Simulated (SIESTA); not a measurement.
**Convergence series on AlHSO5 (P1, 16 atoms in the cell)**

```xyz
16
Lattice="3.5786 -3.6275 0.0000 3.5786 3.6275 0.0000 -3.4300 0.0000 6.1884" Properties=species:S:1:pos:R:3 pbc="T T T"
Al     3.5892    -0.0381     0.0125
Al     1.8362     0.0277     3.0757
H      2.7581    -1.5703     1.5367
H      1.0228     1.5570     4.6007
S      2.7355     2.7123     1.5257
S      1.0173    -2.6616     4.6624
O      0.1351    -0.0552     2.1498
O      3.5385     0.0309     4.0738
O      5.2935    -0.0212     0.9781
O     -1.6144     0.0660     5.2636
O      3.3385     1.8017     0.4966
O      0.3382    -1.8402     5.6418
O      2.1178     1.8302     2.6186
O      1.6210    -1.8308     3.6389
O      2.7148    -0.6626     1.4922
O      1.0909     0.6541     4.6460
```

Method: LDA PW92, numerical atomic orbitals DZP, PseudoDojo LDA standard norm-conserving potentials (rewritten from UPF to PSML) (SIESTA).

The starting cell comes from a database of computed structures (which also holds hypothetical and non-ambient phases and stackings), without a prior relaxation at this level. Its atoms were displaced at random from the sites of space group no. 15. Values carry the incompleteness of an atom-centred basis. In the base run, forces exceed 1 eV/Å.

Held fixed: XC.functional = LDA; XC.authors = PW92; potentials = PseudoDojo LDA standard; PAO.BasisSize = DZP; PAO.EnergyShift = 0.01 Ry; MeshCutoff = 300 Ry; kgrid.MonkhorstPack = 4 4 3; OccupationFunction = FD; ElectronicTemperature = 10 K; MaxSCFIterations = 150; SCF.Mixer.Method = Pulay; SCF.Mixer.Weight = 0.1; SCF.Mixer.History = 8. Moved along with it: SCF.DM.Tolerance, SCF.DM.Converge, SCF.H.Converge, SCF.FreeE.Converge.

ΔF is the free energy per atom less that of the last row (1.0E-12 eV).

```csv
SCF.FreeE.Tolerance,ΔF (meV/atom),pressure (GPa),largest force (eV/Å),gap on the mesh (eV),iterations
1.0E-01 eV,5.3,-2.29,5.646,5.766,4
1.0E-02 eV,5.3,-2.29,5.646,5.766,4
1.0E-03 eV,0.01,-1.99,5.516,5.477,7
1.0E-04 eV,0.01,-1.93,5.514,5.470,8
1.0E-05 eV,0.00,-2.00,5.518,5.467,11
1.0E-06 eV,0.00,-1.99,5.518,5.467,12
1.0E-08 eV,0.00,-1.99,5.518,5.467,15
1.0E-10 eV,0.00,-1.99,5.518,5.467,16
1.0E-12 eV,0.00,-1.99,5.518,5.467,37
```

Largest force within 0.01 eV/Å of the last row: from SCF.FreeE.Tolerance = 1.0E-03 eV on; the one before it is off by 0.13 eV/Å. The value it settles on is 5.518 eV/Å at this level of theory and with the other settings as held.

Gaps are taken between levels on the mesh.
